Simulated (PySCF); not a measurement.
Gas-phase reaction: BF + F2 + B2H6 → 3 BH2F

Computed with PySCF and rigid-rotor harmonic-oscillator thermochemistry at 1 bar. † marks an energy on the PBE0/def2-TZVP geometry and frequencies; other levels use their own. MP2 and CCSD(T) freeze the core. 6-31G* has spherical d functions here. All species are closed-shell singlets. BH2F: computed as isolated molecules; such fragments, hydroxides, amides, oligomers or adducts are transient or little studied in the gas. MP2 isn't extrapolated to the basis-set limit; its ΔH°(298 K) is -920.0 kJ in def2-SVP and -899.3 kJ in def2-TZVPP. CCSD(T) isn't extrapolated to the basis-set limit; its ΔH°(298 K) is -871.1 kJ in def2-SVP and -852.4 kJ in def2-TZVPP. The harmonic model lacks anharmonicity and excited electronic states, which grow with temperature; levels with a mode under 35 cm⁻¹ are left out.

ΔH° and ΔS° at 298 K: BLYP/def2-TZVP† -846 kJ, 33 J/K; CCSD(T)/def2-TZVPP† -852 kJ, 33 J/K; HF/6-31G* -984 kJ, 35 J/K; MP2/def2-SVP† -920 kJ, 33 J/K; MP2/def2-TZVPP† -899 kJ, 33 J/K; PBE0/def2-SVP† -873 kJ, 33 J/K.

### Question
With the heat capacities included, give log10 K (1 bar) at 600, 800, 1400, 2000, 2500 K from BLYP/def2-TZVP†, CCSD(T)/def2-TZVPP†, HF/6-31G*, MP2/def2-SVP†, MP2/def2-TZVPP†, PBE0/def2-SVP†.

### Answer
| T (K) | BLYP/def2-TZVP† | CCSD(T)/def2-TZVPP† | HF/6-31G* | MP2/def2-SVP† | MP2/def2-TZVPP† | PBE0/def2-SVP† |
|---|---|---|---|---|---|---|
| 600 | 75.3 | 75.9 | 87.4 | 81.8 | 80.0 | 77.7 |
| 800 | 56.9 | 57.3 | 65.9 | 61.7 | 60.3 | 58.6 |
| 1400 | 33.0 | 33.3 | 38.3 | 35.8 | 35.0 | 34.0 |
| 2000 | 23.4 | 23.6 | 27.1 | 25.4 | 24.8 | 24.1 |
| 2500 | 18.9 | 19.1 | 21.9 | 20.5 | 20.0 | 19.5 |
